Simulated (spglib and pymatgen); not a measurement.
The cell below is in an arbitrary setting: basis, origin, orientation and order of atoms are not standard.

```
Mg(B6C)2
1.0
    8.45284    -8.44199     9.85927
   -5.32685     7.29485    -3.81918
   -1.30632    -6.42476     2.14157
B C Mg
24 4 2
Direct
  0.79293   0.97739   0.49176
  0.77322   0.72220   0.83443
  0.45990   0.13603   0.30407
  0.08454   0.78139   0.72087
  0.56382   0.07003   0.20015
  0.95361   0.39880   0.33108
  0.75151   0.43597   0.53318
  0.77122   0.52530   0.19051
  0.09418   0.54316   0.51347
  0.77322   0.35026   0.83443
  0.45026   0.07628   0.51147
  0.59083   0.53602   0.69386
  0.98062   0.50755   0.82479
  0.59083   0.84870   0.69386
  0.45026   0.70434   0.51147
  0.98062   0.17747   0.82479
  0.08454   0.11147   0.72087
  0.45990   0.46611   0.30407
  0.77122   0.89724   0.19051
  0.75151   0.27011   0.53318
  0.56382   0.73995   0.20015
  0.79293   0.81153   0.49176
  0.09418   0.17122   0.51347
  0.95361   0.71148   0.33108
  0.40129   0.59095   0.88340
  0.14315   0.83281   0.14154
  0.14315   0.65655   0.14154
  0.40129   0.41469   0.88340
  0.40944   0.01097   0.87525
  0.13500   0.23653   0.14969
```

Task: Determine the space group and list the independent atoms.

Result: Orthorhombic, point group mmm, Pearson symbol oI60; the primitive cell holds 30 atoms. Sites, in one of the equivalent choices of origin:

Space group Imma (No. 74); a = 5.6043 Å, b = 9.8070 Å, c = 7.9181 Å, α = β = γ = 90.00°

| atom | site | symmetry | x | y | z |
|---|---|---|---|---|---|
| Mg | 4e | mm2 | 0.0000 | 0.2500 | 0.6372 |
| B | 16j | 1 | 0.2604 | 0.0850 | 0.0520 |
| B | 8h | m.. | 0.0000 | 0.0937 | 0.1814 |
| B | 16j | 1 | 0.1615 | 0.5640 | 0.1605 |
| B | 8h | m.. | 0.0000 | 0.6671 | 0.0207 |
| C | 8h | m.. | 0.0000 | 0.1619 | 0.3709 |

Coordinates from mp-568803 of the Materials Project (computed, not measured). Analysis: spglib and pymatgen, 0.01 Å.
